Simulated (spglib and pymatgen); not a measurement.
Space group R-3m, hexagonal axes (No. 166); a = 3.862 Å, b = 3.862 Å, c = 18.351 Å, α = 90.00°, β = 90.00°, γ = 120.00°

```csv
atom,site,symmetry,x,y,z
Li,3b,-3m,0.0000,0.0000,0.5000
Er,3a,-3m,0.0000,0.0000,0.0000
S,6c,3m,0.0000,0.0000,0.2504
```

### Question
Decompose the zone-centre vibrations into irreducible representations and say which are IR or Raman active.

### Answer
Point group -3m, 4 atoms in the primitive cell, 12 modes. Γ = A1g + Eg + 3A2u + 3Eu. Acoustic: A2u + Eu. IR active: 2A2u + 2Eu. Raman active: A1g + Eg. Silent: none. (Labels as in phonopy's character tables, standard setting.)

Coordinates from mp-15791 of the Materials Project (computed, not measured). (spglib and pymatgen; tolerance 0.01 Å.)
